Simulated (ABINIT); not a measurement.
ABINIT 10.0.3, DFT, PBE, plane waves, JTH v2.0 PBE PAW: MgSi (from the phase in space group 11, mp-1073728), 4 atoms. Basis and mesh were picked for this test and aren't claimed converged.

```json
{
  "cell": "4.44, 3.62, 5.13 Å; 90, 110.9, 90°",
  "task": "scf",
  "ecut": "15 Ha",
  "pawecutdg": "30 Ha",
  "nband": "16",
  "k mesh (ngkpt)": "4×4×4",
  "shiftk": "0×0×0",
  "nstep": "100",
  "tolvrs": "1e-09",
  "occopt": "7",
  "tsmear": "0.002 Ha",
  "prtwf": "0",
  "prtden": "0",
  "paral_kgb": "1",
  "ranks over k-points and spins (np_spkpt)": "2",
  "ranks over bands (npband)": "1",
  "ranks over FFT planes (npfft)": "1",
  "bands a rank in one block (bandpp)": "16",
  "wfoptalg": "114",
  "nline": "4 (default)",
  "kptopt": "1 (default)",
  "k-points after symmetry": "30",
  "bands": "16",
  "symmetry_operations": "4"
}
```

Settings of this run: diemac = 12, iscf = 17, diemix = 0.2, npulayit = 7, iprcel = 0, dielng = 1.07748; 2 ranks.

```tsv
iteration	deltaE (Ha)	residm	nres2
1	-1.351E+02	2.322E-04	1.881E+00
2	8.226E-03	5.187E-06	1.230E+00
3	1.267E-02	3.080E-06	6.974E-02
4	3.920E-04	1.856E-06	8.941E-03
5	1.011E-06	3.551E-07	1.104E-03
6	-1.316E-05	1.266E-07	1.893E-04
7	-1.400E-05	4.572E-08	1.056E-04
8	-8.826E-06	2.491E-08	5.589E-05
9	-5.780E-06	7.556E-09	3.584E-05
10	-3.701E-06	2.942E-09	2.268E-05
11	-2.366E-06	9.485E-10	1.451E-05
12	-1.513E-06	3.707E-10	9.282E-06
13	-9.686E-07	1.325E-10	5.940E-06
14	-6.194E-07	5.437E-11	3.803E-06
15	-3.965E-07	1.848E-11	2.435E-06
16	-2.539E-07	1.092E-11	1.560E-06
17	-1.629E-07	3.553E-12	9.984E-07
18	-1.040E-07	1.113E-12	6.395E-07
19	-6.674E-08	6.194E-13	4.093E-07
20	-4.267E-08	1.965E-13	2.618E-07
21	-2.731E-08	8.166E-14	1.675E-07
22	-1.747E-08	5.839E-15	1.071E-07
23	-1.121E-08	4.876E-15	6.853E-08
24	-7.153E-09	1.039E-15	4.384E-08
25	-4.621E-09	1.642E-15	2.807E-08
26	-2.958E-09	2.924E-16	1.797E-08
27	-1.907E-09	8.185E-16	1.150E-08
28	-1.228E-09	3.476E-16	7.371E-09
29	-7.859E-10	1.817E-16	4.725E-09
30	-5.137E-10	9.983E-17	3.025E-09
31	-3.272E-10	3.219E-17	1.941E-09
32	-2.140E-10	9.769E-17	1.240E-09
33	-1.354E-10	5.165E-18	7.951E-10
```

It converged after 33 SCF iterations.

The cycle is slow. Which setting should be changed?

One answer among several that fit: diemix = 1 (8 SCF iterations) or diemix = 0.7 (default) (9 SCF iterations), all else kept. The other changes of this size gave: diemix = 0.4 (15). The first change moves the result by: energy under 0.001 meV/atom, forces (largest component) 0.026 meV/Å, pressure under 0.001 GPa. Counts are of single runs.
